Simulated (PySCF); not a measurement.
BeF, SMILES [Be+][F], charge +1.

Coordinates come from a PBE0-D3(BJ)/def2-TZVPD optimisation. The spin state was assumed, not searched.

Method: PySCF 2.14.0 with TDDFT-LC-ωPBE/def2-TZVPD.

Vertical excitations; the highest root listed may be one member of a degenerate set. Gas-phase values at a fixed geometry. State labels are in the subgroup C2v.

| state | symmetry | energy (eV) | λ (nm) | f | main pairs |
|---|---|---|---|---|---|
| S1 | B2 | 6.65 | 187 | 0.024 | HOMO→LUMO (degenerate set) |
| S2 | B1 | 6.65 | 187 | 0.024 | HOMO−1→LUMO (degenerate set) |
| S3 | A1 | 8.08 | 153 | 0.008 | HOMO−2→LUMO 97 % |
| S4 | A2 | 10.29 | 121 | 0.000 | HOMO−1→LUMO+2 47 %, HOMO→LUMO+1 47 % |
| S5 | A1 | 10.34 | 120 | 0.000 | HOMO→LUMO+2, HOMO−1→LUMO+1 (degenerate set) |
| S6 | A2 | 10.34 | 120 | 0.000 | HOMO→LUMO+1, HOMO−1→LUMO+2 (degenerate set) |
| S7 | B2 | 11.86 | 105 | 0.032 | HOMO−2→LUMO+2 (degenerate set) |
| S8 | B1 | 11.86 | 105 | 0.032 | HOMO−2→LUMO+1 (degenerate set) |
| S9 | A1 | 12.36 | 100 | 0.246 | HOMO−1→LUMO+1 47 %, HOMO→LUMO+2 47 % |
| S10 | B2 | 13.88 | 89 | 0.095 | HOMO→LUMO+3 57 %, HOMO→LUMO+4 33 % |
| T1 | B2 | 6.44 | 193 | 0 | HOMO→LUMO (degenerate set) |
| T2 | B1 | 6.44 | 193 | 0 | HOMO−1→LUMO (degenerate set) |
| T3 | A1 | 7.80 | 159 | 0 | HOMO−2→LUMO 96 % |
| T4 | A1 | 9.56 | 130 | 0 | HOMO→LUMO+2 45 %, HOMO−1→LUMO+1 45 % |
Triplets are in the Tamm–Dancoff approximation, which puts them higher than full response would, so one can lie above its singlet here.
